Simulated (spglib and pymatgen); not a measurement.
An unreduced description of a crystal follows.

```yaml
crystal:
  lattice:
    - [5.10159, -5.10159, 5.10159]
    - [0.00000, 10.20318, 0.00000]
    - [-5.10159, -5.10159, 5.10159]
  atoms:
    - { symbol: Au, position: [0.86217, 0.26082, 0.45861] }
    - { symbol: Au, position: [0.48717, 0.38582, 0.33361] }
    - { symbol: Au, position: [0.36217, 0.88582, 0.70861] }
    - { symbol: Au, position: [0.61217, 0.63582, 0.95861] }
    - { symbol: Au, position: [0.98717, 0.13582, 0.83361] }
    - { symbol: Au, position: [0.11217, 0.76082, 0.20861] }
    - { symbol: La, position: [0.86217, 0.38582, 0.20861] }
    - { symbol: La, position: [0.36217, 0.26082, 0.95861] }
    - { symbol: La, position: [0.61217, 0.76082, 0.70861] }
    - { symbol: La, position: [0.11217, 0.13582, 0.45861] }
    - { symbol: La, position: [0.48717, 0.88582, 0.33361] }
    - { symbol: La, position: [0.98717, 0.63582, 0.83361] }
    - { symbol: Sb, position: [0.06855, 0.84220, 0.58361] }
    - { symbol: Sb, position: [0.23717, 0.51082, 0.91499] }
    - { symbol: Sb, position: [0.40579, 0.01082, 0.08361] }
    - { symbol: Sb, position: [0.73717, 0.17944, 0.75223] }
    - { symbol: Sb, position: [0.23717, 0.51082, 0.41499] }
    - { symbol: Sb, position: [0.56855, 0.34220, 0.58361] }
    - { symbol: Sb, position: [0.73717, 0.67944, 0.25223] }
    - { symbol: Sb, position: [0.90579, 0.01082, 0.08361] }
```

Question: What is the symmetry of this crystal? Give space group, standard cell and sites.

Answer: Cubic, point group -43m, Pearson symbol cI40; the primitive cell holds 20 atoms. Sites, in one of the equivalent choices of origin:

Space group I-43d (No. 220); a = 10.203 Å, b = 10.203 Å, c = 10.203 Å, α = 90.00°, β = 90.00°, γ = 90.00°

| atom | site | symmetry | x | y | z |
|---|---|---|---|---|---|
| La | 12b | -4.. | 0.1250 | 0.5000 | 0.2500 |
| Sb | 16c | .3. | 0.1657 | 0.1657 | 0.1657 |
| Au | 12a | -4.. | 0.0000 | 0.2500 | 0.3750 |

Structure: Materials Project mp-1190030, relaxed with DFT. By spglib and pymatgen, symprec 0.01 Å.
